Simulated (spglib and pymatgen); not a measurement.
```cif
data_S8Tl8
_chemical_formula_sum 'Tl8 S8'
_space_group_name_H-M_alt 'I4/mcm'
_space_group_IT_number 140
_space_group_name_Hall '-I 4 2c'
_cell_length_a 7.86364
_cell_length_b 7.86364
_cell_length_c 6.91229
_cell_angle_alpha 90.000
_cell_angle_beta 90.000
_cell_angle_gamma 90.000
loop_
_atom_site_label
_atom_site_type_symbol
_atom_site_symmetry_multiplicity
_atom_site_Wyckoff_symbol
_atom_site_fract_x
_atom_site_fract_y
_atom_site_fract_z
_atom_site_occupancy
Tl1 Tl 4 a 0.00000 0.00000 0.25000 1
Tl2 Tl 4 b 0.00000 0.50000 0.25000 1
S1 S 8 h 0.32853 0.17147 0.00000 1
```

What layers does a cut along (100) meet, and what is the surface unit cell?

Surface mesh 6.912 Å × 7.864 Å, angle 90.0°, area 54.36 Å². The stacking repeats (up to a lateral shift) every 3.932 Å. Layers (atoms within 0.1 Å grouped), per mesh:

| layer | height (Å) | atoms | gap to next (Å) |
|---|---|---|---|
| 1 | 0.00 | Tl4 | 1.35 |
| 2 | 1.35 | S2 | 1.24 |
| 3 | 2.58 | S2 | 1.35 |

Structure: Materials Project mp-322, relaxed with DFT. By spglib and pymatgen, symprec 0.01 Å.
